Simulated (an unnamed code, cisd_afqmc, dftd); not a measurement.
Reaction: C3H6O (SMILES CC(C)=O) → C3H6O (SMILES C[C@H]1CO1)
Each species at its own B3LYP-D3(BJ)/def2-TZVP minimum (unnamed code).

Property: isomerisation energy (electronic), in kJ/mol. UHF or UKS for unpaired electrons; spin-orbit terms are left out. Cores are frozen in correlated methods. Rows without X2C or -DK are non-relativistic. AFQMC is phaseless with a CISD trial state; ± is one standard error, without the phaseless bias. Outlying blocks are dropped, and bars are widened where a walk drifts. Over all cases where full CI ran beside it in this data, AFQMC minus full CI had a median of +0.1 mEh and passed +0.4 mEh in a tenth of the cases. CBS(X,Y): correlation extrapolated as X^-3, Hartree-Fock from the larger set. A bracket is a step between two methods taken in the basis named. The functionals are non-relativistic, so their misses hold any scalar relativity. Double hybrids freeze cores in their MP2 part. '+ core + X2C': CCSD(T) terms for core correlation (cc-pwCVTZ) and scalar relativity (cc-pVTZ-DK).

| level | program | isomerisation energy (kJ/mol) | difference against the last row |
|---|---|---|---|
| PBE-D4/def2-TZVPD | unnamed code + dftd4 | 113.0 | -7.9 |
| r2SCAN-D3(BJ)/def2-TZVPD | unnamed code + dftd3 | 117.8 | -3.1 |
| r2SCAN/def2-TZVPD | unnamed code | 117.5 | -3.4 |
| B3LYP-D3(BJ)/def2-TZVPD | unnamed code + dftd3 | 128.1 | 7.2 |
| PBE0/def2-TZVPD | unnamed code | 111.5 | -9.4 |
| CAM-B3LYP-D3(BJ)/def2-TZVPD | unnamed code + dftd3 | 123.9 | 3.0 |
| B2PLYP-D3(BJ)/def2-TZVPD | unnamed code + dftd3 | 125.7 | 4.8 |
| MP2/CBS(cc-pVTZ,cc-pVQZ) | unnamed code | 115.0 | -5.9 |
| CCSD/cc-pVQZ | unnamed code | 121.0 | 0.1 |
| CCSD(T)/cc-pVTZ | unnamed code | 120.0 | -0.9 |
| CCSD(T)/cc-pVQZ | unnamed code | 120.2 | -0.7 |
| CCSDT(Q)/cc-pVDZ | unnamed code | 132.5 | 11.6 |
| AFQMC/CISD/cc-pVTZ | cisd_afqmc | 118.7 ± 1.5 | -2.2 |
| CCSD(T)/CBS(cc-pVTZ,cc-pVQZ) + [AFQMC/CISD - CCSD(T)]/cc-pVTZ + core + X2C | unnamed code + cisd_afqmc | 119.2 ± 1.5 | -1.7 |
| CCSD(T)/CBS(cc-pVTZ,cc-pVQZ) + [CCSDT(Q) - CCSD(T)]/cc-pVDZ + core + X2C | unnamed code | 120.9 | 0.0 |
